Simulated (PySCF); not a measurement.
Gas-phase reaction: SiHF + 3 HF = SiF₄ + 2 H₂

Method: PySCF energies plus ideal-gas RRHO corrections (1 bar). † marks an energy on the PBE0/def2-TZVP geometry and frequencies. MP2 freezes the core. All species are closed-shell singlets. SiHF: computed as isolated molecules; such fragments, hydroxides, amides, oligomers or adducts are transient or little studied in the gas. MP2 isn't extrapolated to the basis-set limit.

```tsv
level	ΔH°(298 K), kJ
BLYP/def2-TZVP†	-613
MP2/def2-SVP†	(withheld)
MP2/def2-TZVPP†	-650
PBE0/def2-SVP†	-600
r2SCAN/def2-TZVP†	(withheld)
LDA/def2-TZVP†	(withheld)
```

### Question
Complete the blanks.

### Answer

- MP2/def2-SVP†, ΔH°(298 K), kJ: -615
- r2SCAN/def2-TZVP†, ΔH°(298 K), kJ: -685
- LDA/def2-TZVP†, ΔH°(298 K), kJ: -652
